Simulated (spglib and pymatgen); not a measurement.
Space group I4/mmm (No. 139); a = 4.2270 Å, b = 4.2270 Å, c = 13.7994 Å, α = 90.00°, β = 90.00°, γ = 90.00°

| atom | site | symmetry | x | y | z |
|---|---|---|---|---|---|
| Rb | 4e | 4mm | 0.0000 | 0.0000 | 0.3537 |
| Mn | 2a | 4/mmm | 0.0000 | 0.0000 | 0.0000 |
| F | 4e | 4mm | 0.0000 | 0.0000 | 0.1527 |
| F | 4c | mmm. | 0.0000 | 0.5000 | 0.0000 |

In the conventional cell, repeated periodically, the F atom at (0.0000, 0.0000, 0.1527) of the first cell is replaced by Sc; no atom relaxes.

Q: Which space group has the crystal after this change?

A: Tetragonal, point group 4mm (order 8, from 16), Pearson symbol tP14. Geometry alone; nothing is said of energy. Sites in one of the equivalent settings:

Space group P4mm (No. 99); a = b = 4.227 Å, c = 13.799 Å, α = β = γ = 90.00°

```tsv
atom	site	symmetry	x	y	z
Rb	1a	4mm	0.0000	0.0000	0.3537
Rb	1b	4mm	0.5000	0.5000	0.1463
Mn	1a	4mm	0.0000	0.0000	0.0000
Sc	1a	4mm	0.0000	0.0000	0.1527
F	1b	4mm	0.5000	0.5000	0.3473
F	2c	2mm.	0.0000	0.5000	0.0000
Rb	1b	4mm	0.5000	0.5000	0.8537
Rb	1a	4mm	0.0000	0.0000	0.6463
Mn	1b	4mm	0.5000	0.5000	0.5000
F	1b	4mm	0.5000	0.5000	0.6527
F	1a	4mm	0.0000	0.0000	0.8473
F	2c	2mm.	0.0000	0.5000	0.5000
```

Coordinates from mp-1206523 of the Materials Project (computed, not measured). Worked out with spglib and pymatgen to 0.01 Å.
